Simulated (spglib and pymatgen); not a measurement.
Space group P-1 (No. 2); a = 6.313 Å, b = 6.556 Å, c = 7.019 Å, α = 83.26°, β = 89.76°, γ = 68.20°

```
atom  site  symmetry       x       y       z
----  ----  --------  ------  ------  ------
Ca      2i         1  0.7034  0.2726  0.3758
Ni      2i         1  0.2484  0.1282  0.1958
P       2i         1  0.1621  0.6590  0.1210
P       2i         1  0.2467  0.2196  0.6266
O       2i         1  0.9203  0.2525  0.0900
O       2i         1  0.2434  0.8113  0.2222
O       2i         1  0.3257  0.4160  0.1444
O       2i         1  0.3574  0.3792  0.5490
O       2i         1  0.1198  0.1553  0.4692
O       2i         1  0.0671  0.3484  0.7729
O       2i         1  0.4120  0.0023  0.7386
```

List the spots of the zero-order Laue zone for the beam along [211].

one of each Friedel pair, out to 0.93 1/Å (kinematic intensities, thin crystal, no double diffraction; above 0.5 % of the strongest):

```
hkl      g (1/Å)  d (Å)  I (%)
-------  -------  -----  -----
1 0 -2     0.328  3.051    100
1 -2 0     0.426  2.350    0.6
0 2 -2     0.465  2.152    2.7
1 1 -3     0.482  2.074    0.6
2 -2 -2    0.601  1.664    8.4
1 -3 1     0.616  1.623     10
2 0 -4     0.656  1.525    2.9
1 2 -4     0.682  1.466    0.6
0 3 -3     0.697  1.435    0.7
2 -3 -1    0.699  1.430     11
2 1 -5     0.791  1.264    3.5
1 3 -5     0.898  1.113    3.2
3 -1 -5    0.899  1.113    1.5
3 -3 -3    0.901  1.109    0.7
0 4 -4     0.929  1.076    1.0
```

Coordinates from mp-1042016 of the Materials Project (computed, not measured). Analysis: spglib and pymatgen, 0.01 Å.
